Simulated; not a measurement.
Z-matrix (Å, degrees):
```
C
C 1 1.3400
H 2 1.0835 1 122.54
H 2 1.0882 3 115.57 1 178.40
C 1 1.5079 2 120.65 3 -179.69
H 5 1.0925 1 112.11 2 -0.57
H 5 1.0936 6 108.57 1 123.12
H 5 1.0940 6 107.92 7 114.84
Si 1 1.8986 2 119.37 3 14.19
C 9 1.9008 1 101.61 2 -45.44
H 10 1.0916 9 116.67 1 25.90
H 10 1.0916 11 109.88 3 -123.62
H 10 1.1012 11 106.74 12 -114.93
```
Charge 0, multiplicity 1.

Method: frozen-core CCSD(T)/cc-pVTZ // B3LYP-D3(BJ)/def2-TZVP.

```yaml
HF energy: -445.05561 Ha
MP2 correlation energy: -0.78163 Ha
```

Task: Estimate the CCSD correlation energy, the (T) correction, the total energy and the T1 diagnostic.

Result: 
```
Item                            Result
-----------------------  -------------
CCSD correlation energy    -0.83596 Ha
(T) correction             -0.03766 Ha
CCSD(T) total energy     -445.92923 Ha
T1 diagnostic                    0.012
```
